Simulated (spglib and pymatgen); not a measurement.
Space group P6₃/mmc (No. 194); a = 7.5865 Å, b = 7.5865 Å, c = 19.2879 Å, α = 90.00°, β = 90.00°, γ = 120.00°

| atom | site | symmetry | x | y | z |
|---|---|---|---|---|---|
| Rb | 4f | 3m. | 0.3333 | 0.6667 | 0.0685 |
| Rb | 2b | -6m2 | 0.0000 | 0.0000 | 0.2500 |
| Sc | 4f | 3m. | 0.6667 | 0.3333 | 0.1559 |
| Br | 12k | .m. | 0.3340 | 0.1670 | 0.0873 |
| Br | 6h | mm2 | 0.5073 | 0.0147 | 0.2500 |

Primitive lattice vectors (Å):
```
 7.5865   0.0000   0.0000
-3.7932   6.5701   0.0000
 0.0000   0.0000  19.2879
```

Problem. Compute the reciprocal basis b1, b2, b3 (a_i·b_j = 2π δ_ij).

Solution. rows in 1/Å:
```
0.8282  0.4782  0.0000
0.0000  0.9563  0.0000
0.0000  0.0000  0.3258
```

Zone volume 0.2580 Å⁻³.

Problem. How many irreducible k-points remain of a Γ-centred 6×6×2 mesh, with time reversal?

Solution. 14 of 72.

Problem. Which high-symmetry points and path would a band plot use?

Solution. Several could match; the one computed here: the path of Hinuma et al. (seekpath, lattice type hP2): Γ–M, M–K, K–Γ, Γ–A, A–L, L–H, H–A, L–M, H–K.

```tsv
point	k1	k2	k3
Γ	0.0000	0.0000	0.0000
M	0.5000	0.0000	0.0000
K	0.3333	0.3333	0.0000
A	0.0000	0.0000	0.5000
L	0.5000	0.0000	0.5000
H	0.3333	0.3333	0.5000
```

Structure: Materials Project mp-1209523, relaxed with DFT. By spglib and pymatgen, symprec 0.01 Å.
